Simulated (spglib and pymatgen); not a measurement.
Space group P-1 (No. 2); a = 11.329 Å, b = 11.385 Å, c = 11.503 Å, α = 66.74°, β = 87.19°, γ = 60.67°

```tsv
atom	site	symmetry	x	y	z
Cs	1f	-1	0.5000	0.0000	0.5000
Y	2i	1	0.3247	0.7236	0.2898
Y	2i	1	0.2775	0.6468	0.0153
Y	2i	1	0.0926	0.6069	0.2920
Y	2i	1	0.0350	0.0377	0.6763
Y	2i	1	0.1062	0.0558	0.0007
C	2i	1	0.1517	0.7797	0.1213
C	2i	1	0.0771	0.8547	0.1971
I	2i	1	0.5532	0.5292	0.1685
I	2i	1	0.6122	0.0394	0.8413
I	2i	1	0.7750	0.1442	0.4989
I	2i	1	0.1660	0.3122	0.8465
I	2i	1	0.6811	0.0955	0.1705
I	2i	1	0.9773	0.2454	0.1706
I	2i	1	0.0672	0.2994	0.4970
I	2i	1	0.2620	0.3747	0.1827
I	2i	1	0.3584	0.4325	0.5011
```

Primitive lattice vectors (Å):
```
11.3291   0.0000   0.0000
 5.5766   9.9253   0.0000
 0.5643   4.8943  10.3942
```

Q: Compute the reciprocal basis b1, b2, b3 (a_i·b_j = 2π δ_ij).

A: rows in 1/Å:
```
 0.5546  -0.3116   0.1166
 0.0000   0.6330  -0.2981
 0.0000   0.0000   0.6045
```

Zone volume 0.2122 Å⁻³.

Q: How many irreducible k-points remain of a Γ-centred 5×5×5 mesh, with time reversal?

A: 63 of 125.

The structure is the DFT-relaxed one (GGA, GGA+U or r2SCAN) of Materials Project entry mp-669309. Worked out with spglib and pymatgen to 0.01 Å.
